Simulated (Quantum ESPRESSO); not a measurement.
# Energy and gap at +3 % biaxial strain: 1T-SbTeBr, 1 layer

**Set-up.** Quantum ESPRESSO 7.5 driven by ASE, PBE, GBRV ultrasoft, ESM (bc1); atomic heights clamped; cell area 15.593 Å² at zero strain.

| strain (%) | energy (meV a cell) | gap on the mesh (eV) |
| --- | --- | --- |
| −3 | 58.30 | 1.456 |
| −1.5 | 14.13 | 1.399 |
| 0 | 0.00 | 1.346 |
| +1.5 | 12.72 | 1.297 |

To predict: What are energy and gap at +3 %, and how stiff is the sheet?

**Fit.** About zero, E'' = (14.13 + 12.72 − 2 × 0.00)/1.5² = 11.93 meV per %² and E' = (12.72 − 14.13)/3 = −0.47 meV per %. With E = A K ε², where K = (C11 + C22)/2 + C12 (C11 + C12 for a hexagonal sheet), K = 11.93 × 10/(2 × 15.593) × 16.02 = 61 N/m. The parabola gives E(+3 %) = 0.00 + 3 × (−0.47) + 4.5 × 11.93 = 52.3 meV. Continuing the last slope, the gap is 2 × 1.297 − 1.346 = 1.248 eV.

What the calculation gave: E = 49.4 meV and the gap 1.250 eV. The parabola misses by +2.9 meV, too high, since bonds soften under tension. The gap's line misses by −0.002 eV.

Caveats: Clamped heights stiffen sheets with several planes. Semilocal gap, no spin-orbit coupling.

Run time: 2.7 min on 4 MPI ranks of Arm Neoverse V2, shared host (Quantum ESPRESSO, whole script of 5 runs, PBE, SbTeBr, k-mesh 12×12×1, cutoff 40 Ry).
